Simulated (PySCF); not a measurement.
Gas-phase reaction: 3 Al(CH₃)₂NH₂ → AlH₃.NH₃ + Al₂H₆ + N₂ + 6 CH₂

Computed with PySCF and rigid-rotor harmonic-oscillator thermochemistry at 1 bar. † marks an energy on the PBE0/def2-TZVP geometry and frequencies; other levels use their own. MP2 and CCSD(T) freeze the core. Open shells (unrestricted): CH₂ (multiplicity 3); the rest are closed-shell singlets. Adducts (AlH₃.NH₃) have no counterpoise correction, and HF, PBE, BLYP, B3LYP and PBE0 lack dispersion. Methyl groups turn as free rotors in Al(CH₃)₂NH₂. Al(CH₃)₂NH₂, AlH₃.NH₃, Al₂H₆: computed as isolated molecules; such fragments, hydroxides, amides, oligomers or adducts are transient or little studied in the gas. MP2 isn't extrapolated to the basis-set limit; its ΔH°(298 K) is 2669.4 kJ in def2-SVP and 2852.8 kJ in def2-TZVPP. CCSD(T) isn't extrapolated to the basis-set limit. The harmonic model lacks anharmonicity and excited electronic states, which grow with temperature; levels with a mode under 35 cm⁻¹ are left out.

ΔH° and ΔS° at 298 K: BLYP/def2-TZVP† 2724 kJ, 875 J/K; CCSD(T)/def2-SVP† 2581 kJ, 875 J/K; MP2/def2-SVP† 2669 kJ, 875 J/K; PBE0/def2-SVP† 2794 kJ, 875 J/K; PBE0/def2-TZVP 2797 kJ, 875 J/K.

Task: With the heat capacities included, give log10 K (1 bar) at 600, 1400, 1600, 2000, 2500 K from BLYP/def2-TZVP†, CCSD(T)/def2-SVP†, MP2/def2-SVP†, PBE0/def2-SVP†, PBE0/def2-TZVP.

Result: 
```csv
T (K),BLYP/def2-TZVP†,CCSD(T)/def2-SVP†,MP2/def2-SVP†,PBE0/def2-SVP†,PBE0/def2-TZVP
600,-190.9,-178.5,-186.2,-197.1,-197.4
1400,-55.0,-49.7,-52.9,-57.6,-57.7
1600,-42.3,-37.6,-40.5,-44.6,-44.7
2000,-24.6,-20.9,-23.2,-26.5,-26.5
2500,-10.6,-7.6,-9.4,-12.1,-12.1
```
